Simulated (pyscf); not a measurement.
`[OH][Si]([OH])([OH])[OH]` + `[BrH]` → `[OH][Si]([OH])([OH])[Br]` + `[OH2]` (four-centre exchange; singlet surface; O–Si, Br–H broken, Br–Si, H–O formed). Optimised with ωB97X-D3(BJ)/def2-SVP in PySCF. Energies in eV from the separated reactants.

```tsv
level	barrier	reaction energy
ωB97X-D3(BJ)/def2-TZVP	0.55	+0.09
B3LYP-D3(BJ)/def2-TZVP	0.63	+0.23
PBE0-D3(BJ)/def2-TZVP	0.50	+0.15
M06-2X/def2-TZVP	0.59	+0.28
ωB97M-D3(BJ)/def2-TZVP	0.63	+0.24
HF/def2-TZVP	1.25	+0.35
```

The functionals in the table span 0.13 eV in this barrier, from PBE0-D3(BJ) to B3LYP-D3(BJ). On the reactant side the descent ends in a complex, 0.27 eV under the separated species and 0.82 eV under the saddle at ωB97X-D3(BJ)/def2-TZVP. On the product side the descent ends in an adduct with a O–Si contact (not fully relaxed), 0.02 eV under the separated species and 0.48 eV under the saddle at ωB97X-D3(BJ)/def2-TZVP. What is counted as broken (O–Si) persists as a longer contact in the product adduct; parting that adduct is a step of its own. This is the saddle that the search found; another between the same sides may lie lower. Elements up to Kr have no core potential and no relativistic terms here.
